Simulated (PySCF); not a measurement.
CH₄GeO₂, SMILES O=[CH][GeH2][OH]. Atoms are numbered in the order given.

```xyz
8

O      2.3817     0.2443    -0.3556
C      1.4422    -0.4653    -0.0993
Ge    -0.4145     0.3024     0.0591
O     -1.6163    -1.0161     0.2390
H      1.5772    -1.5721     0.0703
H     -0.5187     1.1175     1.3582
H     -0.7049     1.1644    -1.1904
H     -1.8677    -1.4222    -0.6005
```
Charge 0, spin multiplicity 1.

Coordinates come from a B3LYP-D3(BJ)/def2-SVP optimisation. The structure was generated by enumeration, and PubChem lists no compound with its InChIKey, so it may never have been made. The values are those of a single conformer.

Computed with PBE/def2-TZVP run with PySCF.

Atomic charges (e):

| atom | Mulliken | IAO | meta-Löwdin | Löwdin |
|---|---|---|---|---|
| O1 | -0.18 | -0.33 | -0.32 | 0.14 |
| C2 | -0.01 | 0.03 | 0.08 | -0.45 |
| Ge3 | 0.31 | 0.74 | 0.63 | 0.38 |
| O4 | -0.53 | -0.74 | -0.71 | -0.24 |
| H5 | 0.08 | 0.10 | 0.08 | 0.10 |
| H6 | 0.01 | -0.07 | -0.04 | -0.04 |
| H7 | 0.00 | -0.08 | -0.06 | -0.05 |
| H8 | 0.30 | 0.36 | 0.34 | 0.16 |
